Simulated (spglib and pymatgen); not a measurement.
## CaSnO3: one structure

A powder of CaSnO₃ is trigonal.

Simulated powder pattern, Cu Kα, λ = 1.54184 Å (kinematic, ideal powder, no thermal factors, no anomalous dispersion; the 18 strongest lines at most, above 1 %, up to 2θ = 90°):

```csv
2θ (°),I/Imax (%)
17.38,59
19.46,37
21.93,47
29.91,98
32.46,100
37.04,54
44.72,40
48.60,70
56.33,36
57.90,35
60.94,12
63.84,15
64.34,15
67.96,13
69.58,10
75.99,12
78.89,14
82.62,13
```

Question: Assign Miller indices and find the cell.

Answer: Centring R, a = 5.517 Å, b = 5.517 Å, c = 15.310 Å, α = 90.00°, β = 90.00°, γ = 120.00°. Lines: 17.38° (0003), 19.46° (1 0 -1 1), 21.93° (0 1 -1 2), 29.91° (1 0 -1 4), 32.46° (1 1 -2 0), 37.04° (2 -1 -1 3)+(1 1 -2 3), 44.72° (0 2 -2 4), 48.60° (2 -1 -1 6)+(1 1 -2 6), 56.33° (3 -1 -2 4)+(2 1 -3 4), 57.90° (3 0 -3 0), 60.94° (3 0 -3 3)+(0 3 -3 3), 63.84° (1 0 -1 10), 64.34° (1 1 -2 9)+(2 -1 -1 9), 67.96° (2 2 -4 0), 69.58° (3 0 -3 6)+(0 3 -3 6), 75.99° (1 3 -4 4)+(4 -3 -1 4), 78.89° (2 2 -4 6)+(4 -2 -2 6), 82.62° (2 1 -3 10)+(3 -1 -2 10). The structure behind the pattern has space group R-3, hexagonal axes (No. 148); the lines alone need not fix it.

Structure: Materials Project mp-4190, relaxed with DFT. Analysis: spglib and pymatgen, 0.01 Å.
